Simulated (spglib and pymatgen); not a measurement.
Space group F-43m (No. 216); a = b = c = 7.075 Å, α = β = γ = 90.00°

```csv
atom,site,symmetry,x,y,z
Dy,4a,-43m,0.0000,0.0000,0.0000
Cu,16e,.3m,0.3760,0.3760,0.3760
Ag,4d,-43m,0.7500,0.7500,0.7500
```

Problem. List all atoms of the conventional cell.

Solution. 24 atoms, in fractional coordinates:

| atom | x | y | z |
|---|---|---|---|
| Dy | 0.0000 | 0.0000 | 0.0000 |
| Dy | 0.0000 | 0.5000 | 0.5000 |
| Dy | 0.5000 | 0.0000 | 0.5000 |
| Dy | 0.5000 | 0.5000 | 0.0000 |
| Cu | 0.1240 | 0.1240 | 0.3760 |
| Cu | 0.1240 | 0.3760 | 0.1240 |
| Cu | 0.1240 | 0.6240 | 0.8760 |
| Cu | 0.1240 | 0.8760 | 0.6240 |
| Cu | 0.3760 | 0.1240 | 0.1240 |
| Cu | 0.3760 | 0.3760 | 0.3760 |
| Cu | 0.3760 | 0.6240 | 0.6240 |
| Cu | 0.3760 | 0.8760 | 0.8760 |
| Cu | 0.6240 | 0.1240 | 0.8760 |
| Cu | 0.6240 | 0.3760 | 0.6240 |
| Cu | 0.6240 | 0.6240 | 0.3760 |
| Cu | 0.6240 | 0.8760 | 0.1240 |
| Cu | 0.8760 | 0.1240 | 0.6240 |
| Cu | 0.8760 | 0.3760 | 0.8760 |
| Cu | 0.8760 | 0.6240 | 0.1240 |
| Cu | 0.8760 | 0.8760 | 0.3760 |
| Ag | 0.2500 | 0.2500 | 0.7500 |
| Ag | 0.2500 | 0.7500 | 0.2500 |
| Ag | 0.7500 | 0.2500 | 0.2500 |
| Ag | 0.7500 | 0.7500 | 0.7500 |

The structure is the DFT-relaxed one (GGA, GGA+U or r2SCAN) of Materials Project entry mp-1072033. By spglib and pymatgen, symprec 0.01 Å.
